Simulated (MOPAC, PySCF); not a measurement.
C10H12Si, SMILES `c1(/C(=C\[SiH3])C=C)ccccc1` (C–C–C–C torsion -174°, C–C–C–C torsion -118°), neutral singlet in the gas phase. 

Cartesian coordinates (Å):
```xyz
23

C     -1.4969    -2.3883    -1.1990
C     -2.0298    -1.2254    -0.7914
C     -1.3046    -0.1113    -0.1626
C     -1.9800     0.9628     0.3198
Si    -1.2396     2.5124     1.0711
C      0.1816    -0.1959    -0.0563
C      0.9864    -0.2577    -1.2063
C      2.3774    -0.2924    -1.0983
C      2.9863    -0.2776     0.1608
C      2.1953    -0.2267     1.3106
C      0.8030    -0.1861     1.2021
H     -2.1220    -3.1645    -1.6472
H     -0.4310    -2.6033    -1.0915
H     -3.1077    -1.0653    -0.9083
H     -3.0739     0.9337     0.2254
H     -1.0384     2.3815     2.5470
H      0.0698     2.8516     0.4481
H     -2.1985     3.6365     0.8517
H      0.5133    -0.2635    -2.1906
H      2.9906    -0.3277    -2.0020
H      4.0753    -0.3063     0.2439
H      2.6626    -0.2196     2.2983
H      0.1850    -0.1547     2.1022
```
Charge 0, multiplicity 1.

All levels are single points at this geometry (B3LYP-D3(BJ)/def2-SVP); Pople sets use spherical d functions. Orbital energies aren't observables, and empty levels follow the basis.

AM1 in MOPAC gives gap (eV) = 9.09.

Problem. Estimate the gap (eV) from each of these levels: B3LYP-D3(BJ)/def2-TZVP in PySCF; PBE-D3(BJ)/def2-TZVP in PySCF; B3LYP/3-21G in PySCF; B3LYP/6-311+G** in PySCF; B3LYP/6-31G* in PySCF; M06-2X/6-31G* in PySCF; HF/6-31G* in PySCF; PM3 in MOPAC.

Solution. 
```tsv
level	gap (eV)
B3LYP-D3(BJ)/def2-TZVP in PySCF	4.95
PBE-D3(BJ)/def2-TZVP in PySCF	3.53
B3LYP/3-21G in PySCF	5.17
B3LYP/6-311+G** in PySCF	4.95
B3LYP/6-31G* in PySCF	5.05
M06-2X/6-31G* in PySCF	7.33
HF/6-31G* in PySCF	11.03
PM3 in MOPAC	8.96
```
